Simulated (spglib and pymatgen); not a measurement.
# Ge2S3Br2 structure problem

An unreduced description of a crystal follows.

```
CELL_PARAMETERS angstrom
      9.14536     0.00000     0.00000
      4.59968     9.49199    -9.29185
     13.69914     0.69058     9.29185
ATOMIC_POSITIONS crystal
  Br 0.30832 0.45056 0.80516
  Br 0.45512 0.80056 0.32976
  Br 0.11842 0.05686 0.08566
  Br 0.88042 0.90476 0.00776
  Br 0.87552 0.06376 0.43576
  Br 0.06542 0.45746 0.15526
  Br 0.30342 0.60956 0.23316
  Br 0.72872 0.71376 0.91116
  Ge 0.98032 0.98416 0.86336
  Ge 0.45482 0.05966 0.59006
  Ge 0.59502 0.26606 0.30646
  Ge 0.25102 0.93596 0.54076
  Ge 0.58882 0.24826 0.93446
  Ge 0.72902 0.45466 0.65086
  Ge 0.20352 0.53016 0.37756
  Ge 0.93282 0.57836 0.70016
  S  0.68932 0.92736 0.36786
  S  0.43872 0.38146 0.49756
  S  0.21552 0.24666 0.44426
  S  0.78942 0.53416 0.52136
  S  0.45172 0.18596 0.09476
  S  0.96832 0.26766 0.79666
  S  0.73212 0.32836 0.14616
  S  0.39442 0.98016 0.71956
  S  0.49452 0.58696 0.87306
  S  0.01202 0.66886 0.57516
  S  0.74512 0.13286 0.74336
  S  0.17182 0.84546 0.66576
```

Question: What is the symmetry of this crystal? Give space group, standard cell and sites.

Answer: Triclinic, point group -1, Pearson symbol aP28; the primitive cell holds 28 atoms. Sites, in one of the equivalent choices of origin:

Space group P-1 (No. 2); a = 9.1454 Å, b = 10.1826 Å, c = 10.3707 Å, α = 86.16°, β = 63.95°, γ = 89.95°

```csv
atom,site,symmetry,x,y,z
Ge,2i,1,0.2582,0.1788,0.7415
Ge,2i,1,0.6980,0.5089,0.1771
Ge,2i,1,0.3650,0.6975,0.3329
Ge,2i,1,0.3583,0.2270,0.0159
S,2i,1,0.2135,0.0883,0.9570
S,2i,1,0.1518,0.3757,0.7472
S,2i,1,0.5150,0.1702,0.5772
S,2i,1,0.2629,0.4288,0.0455
S,2i,1,0.4369,0.4895,0.3343
S,2i,1,0.3754,0.7770,0.1239
Br,2i,1,0.1159,0.0434,0.6659
Br,2i,1,0.0945,0.6934,0.4913
Br,2i,1,0.3234,0.1476,0.2397
Br,2i,1,0.7914,0.2997,0.1655
```

The structure is the DFT-relaxed one (GGA, GGA+U or r2SCAN) of Materials Project entry mp-540792. Analysis: spglib and pymatgen, 0.01 Å.
